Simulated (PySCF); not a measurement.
Gas-phase reaction: 3 C2H6 ⇌ C6H6 + 6 H2

Energies from PySCF, thermal terms from the rigid-rotor harmonic-oscillator model, ideal gas at 1 bar. Table values come from the NASA 1993 polynomials. † marks an energy on the PBE0/def2-TZVP geometry and frequencies. MP2 freezes the core. All species are closed-shell singlets. MP2 isn't extrapolated to the basis-set limit.

MP2/def2-TZVPP† gives ΔH°(298 K) = 315.2 kJ.

Problem. What does r2SCAN/def2-TZVP† give, and where does the table lie?

Solution. r2SCAN/def2-TZVP†: 333.2 kJ. Table: 334.4 kJ.
